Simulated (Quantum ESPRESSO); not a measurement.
# Li2HF (R-3m): modes at Γ and the response to a field, part 3 of 3

Which modes does Li2HF (R-3m) have at the zone centre?

Quantum ESPRESSO 7.5; DFT LDA, scalar-relativistic, plane waves, GBRV ultrasoft pseudopotentials.

So far. Step 5 (Zone-centre response): The acoustic modes at Γ come out as far as 16.9 cm⁻¹ from zero, where they should vanish, a sizeable error of basis and grid; the Born charges miss their sum rule by 0.011 e, which is good. Step 6 (Zone-centre analysis): The rule also moves an optical mode by 0.4 cm⁻¹. The relaxed cell has a = 2.765, c = 13.679 Å (conventional setting).

The structure was built from a prototype and need not be the compound's stable phase.

### Step 8. Sum rules set otherwise (asr simple)

The rule can be imposed in more than one way; the choices should agree where the raw error is small.

Input file dynmat.in:

```
&input
   fildyn = 'g.dyn'
   asr = 'simple'
   fileig = 'dynmat.eig'
   lperm = .true.
/
```

Launch:

```bash
dynmat.x -in dynmat.in > dynmat.out
```

Log:

```text
[banner, memory and clock lines left out]
Program DYNMAT v.7.5

     Reading Dynamical Matrix from file g.dyn
     ...Force constants read
     ...epsilon and Z* read
     A direction for q was not specified:TO-LO splitting will be absent

     Polarizability (A^3 units)
     multiply by 0.610567 for Clausius-Mossotti correction
         4.843564    0.000000    0.000000
        -0.000000    4.843564    0.000000
         0.000000    0.000000    4.100911

     IR activities are in (D/A)^2/amu units

# mode   [cm-1]    [THz]      IR
    1     -0.00   -0.0000    0.0000
    2     -0.00   -0.0000    0.0000
    3      0.00    0.0000    0.0000
    4    301.02    9.0243    4.8613
    5    301.02    9.0243    4.8613
    6    304.50    9.1288    0.0000
    7    304.50    9.1288    0.0000
    8    332.23    9.9601    9.7874
    9    593.34   17.7880    0.0000
   10    743.31   22.2838   20.2021
   11    743.31   22.2838   20.2021
   12   1025.13   30.7327    9.2027

Electronic dielectric permittivity tensor (relative, adimensional)
         3.016528    0.000000    0.000000
        -0.000000    3.016528    0.000000
         0.000000    0.000000    2.707338

 ... with zone-center polar mode contributions
         9.391206   -0.000000    0.000000
        -0.000000    9.391206   -0.000000
         0.000000   -0.000000    9.591711

56 [cm-1]
[end of the log left out, with the tail of the file of modes that dynmat.x writes under the same name]
```

Run time: 0.47 s. Hardware: 1 thread of Arm Neoverse V2, shared host.

Read from the output:

```
lowest optical zone-centre mode : 301.0 cm⁻¹
mean static dielectric constant : 9.458
```

Zone-centre frequencies as printed; negative means imaginary. Modes:

```
mode  frequency (cm⁻¹)
   1                 0
   2                 0
   3                 0
   4               301
   5               301
   6             304.5
   7             304.5
   8             332.2
   9             593.3
  10             743.3
  11             743.3
  12              1025
```

Against the first rule no mode moves by more than 1.0 cm⁻¹.

### Step 9. The LO-TO splitting (1 0 0)

A longitudinal polar mode sets up a macroscopic field that stiffens it; the term hangs on the direction from which q goes to zero.

Input file dynmat.in:

```
&input
   fildyn = 'g.dyn'
   asr = 'crystal'
   fileig = 'dynmat.eig'
   q(1) = 1.0
   q(2) = 0.0
   q(3) = 0.0
/
```

Launch:

```bash
dynmat.x -in dynmat.in > dynmat.out
```

Log:

```text
[banner, memory and clock lines left out]
Program DYNMAT v.7.5

     Reading Dynamical Matrix from file g.dyn
     ...Force constants read
     ...epsilon and Z* read
     Acoustic Sum Rule: || Z*(ASR) - Z*(orig)|| =    9.235844E-03
     Acoustic Sum Rule: ||dyn(ASR) - dyn(orig)||=    4.161619E-04

     Polarizability (A^3 units)
     multiply by 0.610567 for Clausius-Mossotti correction
         4.843564    0.000000    0.000000
        -0.000000    4.843564    0.000000
         0.000000    0.000000    4.100911

     IR activities are in (D/A)^2/amu units

# mode   [cm-1]    [THz]      IR
    1     -0.00   -0.0000    0.0000
    2      0.00    0.0000    0.0000
    3      0.00    0.0000    0.0000
    4    300.68    9.0141    4.8659
    5    303.60    9.1018    0.0000
    6    303.60    9.1018    0.0000
    7    331.84    9.9482    9.7893
    8    378.45   11.3457    0.9771
    9    592.95   17.7761    0.0000
   10    742.83   22.2694   20.1974
   11   1024.83   30.7236    9.2008
   12   1042.15   31.2429   24.0863

[end of the log left out, with the tail of the file of modes that dynmat.x writes under the same name]
```

The job ended after 0.47 s (1 thread).

This step gave:

```
highest mode moved by the LO-TO term : 1042 cm⁻¹
```

Zone-centre frequencies as printed; negative means imaginary. Modes:

```
mode  frequency (cm⁻¹)
   1                 0
   2                 0
   3                 0
   4             300.7
   5             303.6
   6             303.6
   7             331.8
   8             378.4
   9               593
  10             742.8
  11              1025
  12              1042
```

The field moves 2 modes; the highest of them now lies at 1042 cm⁻¹, where the highest that moved away lay at 743.

### Step 10. Modes along a direction of q (0 0 1)

Input file dynmat.in:

```
&input
   fildyn = 'g.dyn'
   asr = 'crystal'
   fileig = 'dynmat.eig'
   q(1) = 0.0
   q(2) = 0.0
   q(3) = 1.0
/
```

Launch:

```bash
dynmat.x -in dynmat.in > dynmat.out
```

Log:

```text
[banner, memory and clock lines left out]
Program DYNMAT v.7.5

     Reading Dynamical Matrix from file g.dyn
     ...Force constants read
     ...epsilon and Z* read
     Acoustic Sum Rule: || Z*(ASR) - Z*(orig)|| =    9.235844E-03
     Acoustic Sum Rule: ||dyn(ASR) - dyn(orig)||=    4.161619E-04

     Polarizability (A^3 units)
     multiply by 0.610567 for Clausius-Mossotti correction
         4.843564    0.000000    0.000000
        -0.000000    4.843564    0.000000
         0.000000    0.000000    4.100911

     IR activities are in (D/A)^2/amu units

# mode   [cm-1]    [THz]      IR
    1     -0.00   -0.0000    0.0000
    2     -0.00   -0.0000    0.0000
    3      0.00    0.0000    0.0000
    4    300.68    9.0141    4.8659
    5    300.68    9.0141    4.8659
    6    303.60    9.1018    0.0000
    7    303.60    9.1018    0.0000
    8    550.86   16.5145    5.2730
    9    592.95   17.7761    0.0000
   10    742.83   22.2694   20.1974
   11    742.83   22.2694   20.1974
   12   1163.00   34.8660   13.7171

[end of the log left out, with the tail of the file of modes that dynmat.x writes under the same name]
```

It took 0.47 s on 1 thread.

Numbers from this step:

```yaml
highest_mode_moved_by_the_lo_to_term: 1163 cm⁻¹
```

Zone-centre frequencies as printed; negative means imaginary. Modes:

```
mode  frequency (cm⁻¹)
   1                 0
   2                 0
   3                 0
   4             300.7
   5             300.7
   6             303.6
   7             303.6
   8             550.9
   9               593
  10             742.8
  11             742.8
  12              1163
```

The field moves 2 modes; the highest of them now lies at 1163 cm⁻¹, where the highest that moved away lay at 1025.

### Step 11. The LO-TO splitting (1 1 1)

Input file dynmat.in:

```
&input
   fildyn = 'g.dyn'
   asr = 'crystal'
   fileig = 'dynmat.eig'
   q(1) = 1.0
   q(2) = 1.0
   q(3) = 1.0
/
```

Launch:

```bash
dynmat.x -in dynmat.in > dynmat.out
```

Log:

```text
[banners, grids, parts of the stress and lines that vanish by symmetry left out]
[banner, memory and clock lines left out]
Program DYNMAT v.7.5

     Reading Dynamical Matrix from file g.dyn
     ...Force constants read
     ...epsilon and Z* read
     Acoustic Sum Rule: || Z*(ASR) - Z*(orig)|| =    9.235844E-03
     Acoustic Sum Rule: ||dyn(ASR) - dyn(orig)||=    4.161619E-04

     Polarizability (A^3 units)
     multiply by 0.610567 for Clausius-Mossotti correction
         4.843564    0.000000    0.000000
        -0.000000    4.843564    0.000000
         0.000000    0.000000    4.100911

     IR activities are in (D/A)^2/amu units

# mode   [cm-1]    [THz]      IR
    1     -0.00   -0.0000    0.0000
    2     -0.00   -0.0000    0.0000
[...]
11    915.85   27.4564   17.3850
   12   1114.35   33.4073   15.5641

[end of the log left out, with the tail of the file of modes that dynmat.x writes under the same name]
```

Wall time 0.47 s (1 thread).

This step gave:

```yaml
highest_mode_moved_by_the_lo_to_term: 1114 cm⁻¹
```

Zone-centre frequencies as printed; negative means imaginary. Modes:

```
mode  frequency (cm⁻¹)
   1                 0
   2                 0
   3                 0
   4             300.7
   5             303.6
   6             303.6
   7             314.9
   8             426.2
   9               593
  10             742.8
  11             915.9
  12              1114
```

The field moves 4 modes; the highest of them now lies at 1114 cm⁻¹, where the highest that moved away lay at 1025.

### Step 12. Summary of results

```json
{"space group after relaxation": "R-3m", "volume per atom": "7.55 Å³", "gap on the k-mesh": "4.93 eV", "highest optical zone-centre mode (no LO-TO term)": "1025 cm⁻¹", "lowest optical zone-centre mode": "300.7 cm⁻¹", "highest mode moved by the LO-TO term": "1163 cm⁻¹", "mean high-frequency dielectric constant": "2.91", "largest Born charge in size (third of the trace)": "1.21 e", "mean static dielectric constant": "9.47", "imaginary optical modes at the zone centre (no q mesh in this session)": "none"}
```

What this shows: At the LDA level the optical modes of Li2HF (R-3m) at the zone centre (no LO-TO term) run from 301 to 1025 cm⁻¹. Along the directions run, the highest mode that the macroscopic field moves lies at 1163 cm⁻¹. Lattice motion raises the mean dielectric constant from 2.913 to 9.474. Of the 9 optical modes, 6 are infrared active alone and 3 are Raman active alone; inversion symmetry keeps the two sets apart. These are harmonic frequencies at zero temperature: anharmonic shifts and linewidths and thermal expansion are left out. The structure is a hypothetical one, built on a prototype.

[Host names and launcher messages were left out of these logs when they were recorded.]

[Logs are printed without paths, hosts, clocks, repeated set-up lines and the standing remarks that a program may print on its own settings, such as how far it seeks lower states.]

[Hosts, paths, dates, database ids (printed as entryN), source tags and the programs' standing remarks are cut or masked in the printed files.]
